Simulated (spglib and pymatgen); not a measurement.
## Zr$_{2}$Fe$_{3}$Ge: one structure

Space group P6₃/mmc (No. 194); a = 5.010 Å, b = 5.010 Å, c = 8.297 Å, α = 90.00°, β = 90.00°, γ = 120.00°

```
atom  site  symmetry       x       y       z
----  ----  --------  ------  ------  ------
Zr      4f       3m.  0.3333  0.6667  0.0647
Fe      6h       mm2  0.3430  0.1715  0.2500
Ge      2a      -3m.  0.0000  0.0000  0.0000
```

Task: Compute the powder pattern for Cu Kα radiation (λ = 1.54184 Å).

Result: Simulated powder pattern, Cu Kα, λ = 1.54184 Å (kinematic, ideal powder, no thermal factors, no anomalous dispersion; the 30 strongest lines at most, above 1 %, up to 2θ = 90°):

| 2θ (°) | I/Imax (%) | hkl |
|---|---|---|
| 35.85 | 47 | (1 1 -2 0) |
| 38.61 | 79 | (1 0 -1 3) |
| 41.63 | 8.3 | (2 0 -2 0) |
| 42.14 | 100 | (1 1 -2 2) |
| 43.10 | 64 | (2 0 -2 1) |
| 43.64 | 13 | (0004) |
| 47.28 | 10 | (2 0 -2 2) |
| 48.65 | 10 | (1 0 -1 4) |
| 59.66 | 4.3 | (1 0 -1 5) |
| 64.42 | 8.5 | (3 0 -3 0) |
| 66.26 | 28 | (2 1 -3 3) |
| 67.76 | 3.1 | (0006) |
| 68.74 | 22 | (3 0 -3 2) |
| 71.59 | 24 | (2 0 -2 5) |
| 71.62 | 4.6 | (1 0 -1 6) |
| 73.64 | 7.8 | (2 1 -3 4) |
| 75.98 | 22 | (2 2 -4 0) |
| 82.74 | 4.4 | (2 1 -3 5) |
| 82.77 | 10 | (2 0 -2 6) |
| 84.79 | 1.8 | (1 0 -1 7) |
| 88.64 | 14 | (3 1 -4 3) |

Structure: Materials Project mp-21040, relaxed with DFT. (spglib and pymatgen; tolerance 0.01 Å.)
